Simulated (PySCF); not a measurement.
SMILES [CH3][GeH2][OH] (CH₆GeO) at its B3LYP/def2-SVP optimised geometry (Å):

```
9

Ge    -0.4740    -1.1155     0.0000
C     -1.1591    -2.1035     1.5520
O     -1.0774     0.5775     0.0000
H     -1.0190    -1.6910    -1.3200
H      1.0774    -1.1155     0.0000
H     -0.7870    -1.6668     2.4916
H     -0.8322    -3.1545     1.5046
H     -2.2591    -2.0761     1.5617
H     -0.6852     1.1155     0.6997
```

Method: B3LYP/def2-TZVP run with PySCF.

Map of the deformation density (molecule minus spherical neutral atoms) (e/bohr³) on the plane z = 1.0 Å:

```
|---------------------------|
|---------------------------|
|---------------------------|
|---------------------------|
|---------------------------|
|---------::::--------------|
|--------::::::-------------|
|-------::.. .::------------|
|-------::.   .:------------|
|-------::::. .:------------|
|-----------:.::------------|
|-----------::::------------|
|-----------:::::-----------|
|----------::::::-----------|
|--------::::::::-----------|
|------::::::::::-----------|
|-----::::::::::------------|
|----::::-===-::------------|
|---:::--+##*=-:------------|
|--:::--=*@@#=-::-----------|
|--:::=++*@@#=-::-----------|
|--:::=+==*#+-:::-----------|
|--:::--::=+=-:::-----------|
|--::::::-++=-:::-----------|
|----::::-++-:::------------|
|-----:::---:::-------------|
|------::::::::-------------|
```
Scale: ten equal steps from -0.024 (start of ' ') to 0.046 (end of '@'), in the order ' .:-=+*#%@'; x runs from -3.50 to 3.50, y from -3.50 (bottom) to 3.50 (top).
